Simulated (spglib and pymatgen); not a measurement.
**Y$_{5}$SbPd$_{2}$ in I4/mcm**

Space group I4/mcm (No. 140); a = b = 7.7507 Å, c = 13.7284 Å, α = β = γ = 90.00°

```csv
atom,site,symmetry,x,y,z
Y,4c,4/m..,0.0000,0.0000,0.0000
Y,16l,..m,0.3440,0.1560,0.1426
Sb,4a,422,0.0000,0.0000,0.2500
Pd,8h,m.2m,0.1364,0.3636,0.0000
```

Task: List all atoms of the conventional cell.

Result: 32 atoms, in fractional coordinates:

| atom | x | y | z |
|---|---|---|---|
| Y | 0.0000 | 0.0000 | 0.0000 |
| Y | 0.0000 | 0.0000 | 0.5000 |
| Y | 0.5000 | 0.5000 | 0.0000 |
| Y | 0.5000 | 0.5000 | 0.5000 |
| Y | 0.1560 | 0.3440 | 0.3574 |
| Y | 0.1560 | 0.3440 | 0.6426 |
| Y | 0.1560 | 0.6560 | 0.1426 |
| Y | 0.1560 | 0.6560 | 0.8574 |
| Y | 0.3440 | 0.1560 | 0.1426 |
| Y | 0.3440 | 0.1560 | 0.8574 |
| Y | 0.3440 | 0.8440 | 0.3574 |
| Y | 0.3440 | 0.8440 | 0.6426 |
| Y | 0.6560 | 0.1560 | 0.3574 |
| Y | 0.6560 | 0.1560 | 0.6426 |
| Y | 0.6560 | 0.8440 | 0.1426 |
| Y | 0.6560 | 0.8440 | 0.8574 |
| Y | 0.8440 | 0.3440 | 0.1426 |
| Y | 0.8440 | 0.3440 | 0.8574 |
| Y | 0.8440 | 0.6560 | 0.3574 |
| Y | 0.8440 | 0.6560 | 0.6426 |
| Sb | 0.0000 | 0.0000 | 0.2500 |
| Sb | 0.0000 | 0.0000 | 0.7500 |
| Sb | 0.5000 | 0.5000 | 0.2500 |
| Sb | 0.5000 | 0.5000 | 0.7500 |
| Pd | 0.1364 | 0.3636 | 0.0000 |
| Pd | 0.1364 | 0.6364 | 0.5000 |
| Pd | 0.3636 | 0.1364 | 0.5000 |
| Pd | 0.3636 | 0.8636 | 0.0000 |
| Pd | 0.6364 | 0.1364 | 0.0000 |
| Pd | 0.6364 | 0.8636 | 0.5000 |
| Pd | 0.8636 | 0.3636 | 0.5000 |
| Pd | 0.8636 | 0.6364 | 0.0000 |

The structure is the DFT-relaxed one (GGA, GGA+U or r2SCAN) of Materials Project entry mp-1207717. By spglib and pymatgen, symprec 0.01 Å.
